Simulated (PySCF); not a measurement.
Gas-phase reaction: 2 PH2 + 4 O ⇌ 2 HPO2 + H2

Method: PySCF energies plus ideal-gas RRHO corrections (1 bar). † marks an energy on the PBE0/def2-TZVP geometry and frequencies; other levels use their own. MP2 and CCSD(T) freeze the core. 6-31G* has spherical d functions here. Open shells (unrestricted): PH2 (multiplicity 2), O (multiplicity 3); the rest are closed-shell singlets. Spin-orbit splitting is ignored; it lowers the true energy and changes the entropy of O. B3LYP is the form with VWN-RPA correlation. PH2, HPO2: computed as isolated molecules; such fragments, hydroxides, amides, oligomers or adducts are transient or little studied in the gas. MP2 isn't extrapolated to the basis-set limit. CCSD(T) isn't extrapolated to the basis-set limit.

```
level                ΔH°(298 K), kJ
-------------------  --------------
B3LYP/6-31G*                  -1983
B3LYP/def2-TZVP†              -2107
CCSD(T)/def2-TZVPP†             [?]
HF/6-31G*                      -989
MP2/def2-SVP†                   [?]
PBE0/def2-QZVP†                 [?]
r2SCAN/def2-TZVP†               [?]
ωB97X-V/def2-TZVP†            -2139
```

What belongs in the gaps?


- CCSD(T)/def2-TZVPP†, ΔH°(298 K), kJ: -2070
- MP2/def2-SVP†, ΔH°(298 K), kJ: -1991
- PBE0/def2-QZVP†, ΔH°(298 K), kJ: -2106
- r2SCAN/def2-TZVP†, ΔH°(298 K), kJ: -2135
